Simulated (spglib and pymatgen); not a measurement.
Space group R-3m, hexagonal axes (No. 166); a = b = 3.9893 Å, c = 19.7808 Å, α = β = 90.00°, γ = 120.00°

```tsv
atom	site	symmetry	x	y	z
Na	3b	-3m	0.0000	0.0000	0.5000
Tb	3a	-3m	0.0000	0.0000	0.0000
S	6c	3m	0.0000	0.0000	0.2568
```

### Question
What layers does a cut along (110) meet, and what is the surface unit cell?

### Answer
Surface mesh 6.910 Å × 6.984 Å, angle 109.3°, area 45.56 Å². The stacking repeats (up to a lateral shift) every 1.995 Å. Layers (atoms within 0.1 Å grouped), per mesh:

```csv
layer,height (Å),atoms,gap to next (Å)
1,0.00,Na S2 Tb,1.99
```

Coordinates from mp-999126 of the Materials Project (computed, not measured). Analysis: spglib and pymatgen, 0.01 Å.
